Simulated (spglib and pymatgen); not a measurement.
# GdB4Mo structure problem

An unreduced description of a crystal follows.

```
CELL_PARAMETERS angstrom
     -5.42343     0.28947    -2.70803
      0.79394    -7.91599    11.16437
      0.35165    -4.50891    12.41436
ATOMIC_POSITIONS crystal
  B  0.48190 0.19134 0.11116
  B  0.08149 0.19134 0.69065
  B  0.94367 0.19134 0.97241
  B  0.34804 0.19134 0.20550
  B  0.19791 0.19134 0.46561
  B  0.88627 0.19134 0.34425
  B  0.24659 0.19134 0.96561
  B  0.58335 0.19134 0.35105
  B  0.81309 0.19134 0.19065
  B  0.74845 0.19134 0.62601
  B  0.57624 0.19134 0.70550
  B  0.01685 0.19134 0.12601
  B  0.63203 0.19134 0.85105
  B  0.31551 0.19134 0.84425
  B  0.51443 0.19134 0.47241
  B  0.25370 0.19134 0.61116
  Gd 0.89105 0.69134 0.00815
  Gd 0.19141 0.69134 0.80851
  Gd 0.93889 0.69134 0.30851
  Gd 0.63853 0.69134 0.50815
  Mo 0.62717 0.69134 0.74164
  Mo 0.36939 0.69134 0.24164
  Mo 0.46055 0.69134 0.07502
  Mo 0.20277 0.69134 0.57502
```

Task: Determine the space group and list the independent atoms.

Result: Orthorhombic, point group mmm, Pearson symbol oP24; the primitive cell holds 24 atoms. Sites, in one of the equivalent choices of origin:

Space group Pbam (No. 55); a = 6.0688 Å, b = 11.7362 Å, c = 3.6560 Å, α = 90.00°, β = 90.00°, γ = 90.00°

```json
[
 {"atom": "Gd", "site": "4g", "symmetry": "..m", "x": "0.1263", "y": "0.1502", "z": "0.0000"},
 {"atom": "B", "site": "4h", "symmetry": "..m", "x": "0.2854", "y": "0.3141", "z": "0.5000"},
 {"atom": "B", "site": "4h", "symmetry": "..m", "x": "0.3658", "y": "0.4677", "z": "0.5000"},
 {"atom": "B", "site": "4h", "symmetry": "..m", "x": "0.3859", "y": "0.0472", "z": "0.5000"},
 {"atom": "B", "site": "4h", "symmetry": "..m", "x": "0.4757", "y": "0.1927", "z": "0.5000"},
 {"atom": "Mo", "site": "4g", "symmetry": "..m", "x": "0.1289", "y": "0.4167", "z": "0.0000"}
]
```

Structure: Materials Project mp-1190272, relaxed with DFT. By spglib and pymatgen, symprec 0.01 Å.
